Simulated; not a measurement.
Input and output of a self-consistent single point for Fe (Im-3m, 1 atom in the cell) (unnamed code).

Computed with LDA (PW92), default PAW files made with PBE (plane waves; the unnamed code).

The change in words: lattice scaled by 1.03. Reference geometry:
```
CELL_PARAMETERS angstrom
     -1.41005     1.41005     1.41005
      1.41005    -1.41005     1.41005
      1.41005     1.41005    -1.41005
ATOMIC_POSITIONS crystal
  Fe 0.00000 0.00000 0.00000
```
Moments meant for the start (each program seeds them in its own way; μB, in the order of the atoms Fe): 4.0.

Reference input (self-consistent single point, DFT, LDA (PW92), plane waves, default PAW files made with PBE): basis.ecutwfc = 420 eV; kpoints.mp_grid.grid = 16 16 16; hamiltonian.xc = lda; hamiltonian.pseudopotentials = {kind: paw} (the program's default PAW files); magnetization.spin_polarized = true; scf.occupations.method = cold; scf.occupations.width = 0.136 eV. This run's input differs from it in these lines:

```diff
@@ -3,5 +3,5 @@
   lattice:
-    - [-1.41004700, 1.41004700, 1.41004700]
-    - [1.41004700, -1.41004700, 1.41004700]
-    - [1.41004700, 1.41004700, -1.41004700]
+    - [-1.45234800, 1.45234800, 1.45234800]
+    - [1.45234800, -1.45234800, 1.45234800]
+    - [1.45234800, 1.45234800, -1.45234800]
   atoms:
```

Output (repeated stretches shortened):

```
SCF iter   1: F=—  HF=-4420.348931 eV  |F-HF|=—  |Δ(HF+E_count)|=         —  Δρ=2.34e-1 (↑2.34e-1 ↓1.11e-1)  dr2=1.62e0  dr2_m=3.21e0  M=2.193 μB ∫|m|=2.214 μB  β_m=0.30  ethr=3.10e-3  ⟨swp⟩=4.5  Hψ=19126  notcnv=0
Mixer restart at iter 1: flushing history
all-band conjugate gradients solve this SCF's bands
preconditioner: auto → none
   [... lines left out ...]
SCF iter  10: F=—  HF=-4419.752816 eV  |F-HF|=—  |Δ(HF+E_count)|=   8.60e-5  S|Δr|=    0.00e0  Δρ=2.96e-5 (↑2.45e-5 ↓2.96e-5)  dr2=1.77e-8  dr2_m=5.69e-8  M=2.270 μB ∫|m|=2.346 μB  β_m=0.83  ethr=6.25e-10  ⟨swp⟩=6.6  Hψ=22941  notcnv=0
SCF iter  11: F=-4419.752817 eV  HF=-4419.752817 eV  |F-HF|=3.78e-10  |Δ(HF+E_count)|=   5.80e-8  S|Δr|=    0.00e0  Δρ=4.13e-6 (↑2.90e-6 ↓4.13e-6)  dr2=1.29e-9  dr2_m=1.03e-9  M=2.270 μB ∫|m|=2.346 μB  ethr=1.11e-10  ⟨swp⟩=3.2  Hψ=10563  notcnv=0
SCF 1 converged in 11 iterations: F = -4419.752817 eV  dr2 = 1.29e-9
Stability not checked (fill_not_monotonic)
Magnetization: 2.2703 μB (9.1352 up, 6.8648 down)
Absolute magnetization: 2.3461 μB (∫|ρ↑−ρ↓|, with the PAW one-centre terms)
Spin contamination: 0.0292 ħ² per cell (⟨S²⟩ above its minimum at these occupations)
Per-site moments (μB) at R_I (Å): [(2.2938810011710666, 1.0376604670868057)]
Free energy (F): -4419.752817 eV
Internal energy: -4419.755388 eV  (E = F + TS)
E sigma→0 (E₀):  -4419.753674 eV
Entropy (-TS):   0.002572 eV (2.572 meV/atom)
Fermi energy:    16.456076 eV
--- Forces (eV/Å), atoms counted from 1 ---
  atom   1  Fe    -0.00000000    -0.00000000    -0.00000000
--- Stress (GPa, compression-positive) ---
      -27.681732      -0.000000       0.000000
       -0.000000     -27.681732       0.000000
        0.000000       0.000000     -27.681732
  P = ⅓ Tr σ = -27.6817 GPa (-276.817 kbar)
  The stress holds the Pulay correction. Without it, at fixed plane waves, as pw.x and ABINIT print it: P = -27.8382 GPa
```

The run converged in 11 iterations. Against the reference run the free energy rises by 143 meV/atom, the pressure goes from -15.96 to -27.68 GPa and the size of the net moment goes from 2.11 to 2.27 μB/atom.

The starting cell comes from a database of computed structures (which also holds hypothetical and non-ambient phases and stackings), without a prior relaxation at this level. Its lattice was rescaled by a random factor within 2.5 % of one. For this run, on top of that: lattice scaled by 1.03. With one magnetic atom in the cell only a parallel order is possible. The unnamed code's pressure includes its estimate of the finite-basis (Pulay) stress.

Keys are those of the unnamed code.
